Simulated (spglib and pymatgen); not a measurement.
**NaZnMoO5: a form to analyse**

This cell was written in a non-standard basis with a shifted origin.

```
NaZnMoO5
1.0
   -8.12831     1.54001    -5.80716
    3.08633    -6.51992    -6.04897
  -10.56444     4.01849     4.92965
Mo Na O Zn
4 4 20 4
Direct
  0.87951   0.20139   0.41595
  0.37951   0.45799   0.17255
  0.37951   0.80419   0.67255
  0.87951   0.54759   0.91595
  0.38361   0.42319   0.65025
  0.88361   0.20299   0.93005
  0.38361   0.79439   0.15025
  0.88361   0.57419   0.43005
  0.38531   0.84909   0.83615
  0.11741   0.84189   0.16825
  0.63911   0.32079   0.64145
  0.38531   0.74029   0.33615
  0.37951   0.37769   0.98235
  0.13911   0.60719   0.42785
  0.13911   0.16559   0.92785
  0.87811   0.80399   0.41345
  0.88531   0.25369   0.74075
  0.11741   0.41169   0.66825
  0.37811   0.20439   0.67785
  0.87951   0.62789   0.10615
  0.88531   0.14489   0.24075
  0.37951   0.50409   0.48235
  0.61741   0.11809   0.94445
  0.87951   0.50149   0.60615
  0.37811   0.06839   0.17785
  0.61741   0.68789   0.44445
  0.63911   0.87919   0.14145
  0.87811   0.93999   0.91345
  0.63161   0.99269   0.53625
  0.63161   0.99689   0.03625
  0.13161   0.50449   0.54805
  0.13161   0.50869   0.04805
```

Task: Determine the space group and list the independent atoms.

Result: Orthorhombic, point group mm2, Pearson symbol oP32; the primitive cell holds 32 atoms. Sites, in one of the equivalent choices of origin:

Space group Pna2₁ (No. 33); a = 7.9644 Å, b = 9.4141 Å, c = 6.2235 Å, α = β = γ = 90.00°

```tsv
atom	site	symmetry	x	y	z
Na	4a	1	0.1399	0.8144	0.1562
Zn	4a	1	0.0059	0.4979	0.4042
Mo	4a	1	0.1217	0.1731	0.1521
O	4a	1	0.1068	0.2792	0.9117
O	4a	1	0.1119	0.2849	0.3900
O	4a	1	0.4523	0.4456	0.1579
O	4a	1	0.1178	0.5680	0.1507
O	4a	1	0.3119	0.0632	0.1521
```

Coordinates from mp-727688 of the Materials Project (computed, not measured). Worked out with spglib and pymatgen to 0.01 Å.
